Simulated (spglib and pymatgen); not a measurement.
## TcPbO3 structure problem

```cif
data_O48Pb16Tc16
_chemical_formula_sum 'Tc16 Pb16 O48'
_space_group_name_H-M_alt 'Fd-3m :1'
_space_group_IT_number 227
_space_group_name_Hall 'F 4d 2 3 -1d'
_cell_length_a 10.46073
_cell_length_b 10.46073
_cell_length_c 10.46073
_cell_angle_alpha 90.000
_cell_angle_beta 90.000
_cell_angle_gamma 90.000
loop_
_atom_site_label
_atom_site_type_symbol
_atom_site_symmetry_multiplicity
_atom_site_Wyckoff_symbol
_atom_site_fract_x
_atom_site_fract_y
_atom_site_fract_z
_atom_site_occupancy
Tc1 Tc 16 d 0.62500 0.62500 0.62500 1
Pb1 Pb 16 c 0.12500 0.12500 0.12500 1
O1 O 48 f 0.00000 0.00000 0.30562 1
```

Question: List the strongest reflections for Cu Kα1 radiation (λ = 1.54056 Å).

Answer: Simulated powder pattern, Cu Kα1, λ = 1.54056 Å (kinematic, ideal powder, no thermal factors, no anomalous dispersion; the 30 strongest lines at most, above 1 %, up to 2θ = 90°):

| 2θ (°) | I/Imax (%) | hkl |
|---|---|---|
| 14.65 | 7.0 | (111) |
| 28.27 | 8.7 | (311) |
| 29.56 | 100 | (222) |
| 34.26 | 40 | (400) |
| 37.44 | 8.2 | (331) |
| 44.99 | 5.5 | (511)+(333) |
| 49.23 | 42 | (440) |
| 51.65 | 3.4 | (531) |
| 57.74 | 1.1 | (533) |
| 58.48 | 44 | (622) |
| 61.35 | 12 | (444) |
| 63.45 | 1.6 | (711)+(551) |
| 68.89 | 2.5 | (553)+(731) |
| 72.18 | 6.5 | (800) |
| 74.13 | 1.4 | (733) |
| 79.24 | 2.0 | (751)+(555) |
| 79.87 | 18 | (662) |
| 82.39 | 17 | (840) |
| 84.27 | 1.8 | (753)+(911) |

Structure: Materials Project mp-687205, relaxed with DFT. (spglib and pymatgen; tolerance 0.01 Å.)
